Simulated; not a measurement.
Planning a run of the program on BaTiO3 (Pm-3m). The input:

```yaml
crystal:
  lattice:
    - [4.006, 0.0, 0.0]
    - [0.0, 4.006, 0.0]
    - [0.0, 0.0, 4.006]
  atoms:
    - { symbol: Ba, position: [0.5, 0.5, 0.5] }
    - { symbol: Ti, position: [0.0, 0.0, 0.0] }
    - { symbol: O, position: [0.5, 0.0, 0.0] }
    - { symbol: O, position: [0.0, 0.5, 0.0] }
    - { symbol: O, position: [0.0, 0.0, 0.5] }
kpoints:
  mp_grid: { grid: [12, 12, 12] }
hamiltonian:
  xc: pbe
scf:
  occupations: { method: fixed }
gw:
  n_empty_bands: 44
  ecut_chi: 110
  qp_bands: [v1, c1]
  qp_kpoints: []
  bse:
    transition_bands: [v3, c3]
    qp_source: scissors
    spin: singlet
    broadening: 0.05
    e_max: 6
    de: 0.05
    n_excitons: 8
    scissors: 1.505
```

```sh
dft run input.yaml --threads 4 --pin off --max-ram 138240MiB --backend cuda --events-out ev --progress --plain --runs-dir out --devices 1 --max-vram 26GiB  # rebuilt from the run's record
```

Estimate wall time and host memory on 1 × NVIDIA H100 80GB HBM3 (shared by 3 runs) with 4 threads of AMD EPYC 7R13 (Zen 3), shared host.

It took 2.9 min; on shared hardware allow 86 s to 5.7 min. Peak host memory was 3.5 GiB. The sizes that set the cost: 1237 plane waves a state, 84 irreducible k points, 64 bands summed, 171 plane waves in the screening, 15579 rows in the electron-hole matrix and 6 SCF cycles.

The kernel grows as the square of the matrix size, and full diagonalisation as its cube.

[Paths, hosts, dates, memory and timing lines, banners, echoed tables and standing remarks are left out of the program output.]

[Logs are printed without paths, hosts, clocks, repeated set-up lines and the standing remarks that a program may print on its own settings, such as how far it seeks lower states.]

[Runs of the session that timed out or met a known fault of the program may be left out.]

[Cells called generated may have been cut or substituted from an entry of the Crystallography Open Database or the Materials Project.]

[Hosts, paths, dates, database ids (printed as entryN), source tags and the programs' standing remarks are cut or masked in the printed files.]
